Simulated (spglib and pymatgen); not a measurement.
Space group I-42m (No. 121); a = b = 5.168 Å, c = 10.348 Å, α = β = γ = 90.00°

```json
[
 {"atom": "Si", "site": "4d", "symmetry": "-4..", "x": "0.0000", "y": "0.5000", "z": "0.2500"},
 {"atom": "Si", "site": "2b", "symmetry": "-42m", "x": "0.0000", "y": "0.0000", "z": "0.5000"},
 {"atom": "Ni", "site": "2a", "symmetry": "-42m", "x": "0.0000", "y": "0.0000", "z": "0.0000"},
 {"atom": "P", "site": "8i", "symmetry": "..m", "x": "0.2585", "y": "0.2585", "z": "0.3814"}
]
```

How many optical modes are there at Γ, of which symmetry, and which show in IR and Raman spectra?

Point group -42m, 8 atoms in the primitive cell, 24 modes. Γ = 2A1 + A2 + 2B1 + 5B2 + 7E. Acoustic: B2 + E. IR active: 4B2 + 6E. Raman active: 2A1 + 2B1 + 4B2 + 6E. Silent: A2. (Labels as in phonopy's character tables, standard setting.)

Structure: Materials Project mp-8311, relaxed with DFT. Analysis: spglib and pymatgen, 0.01 Å.
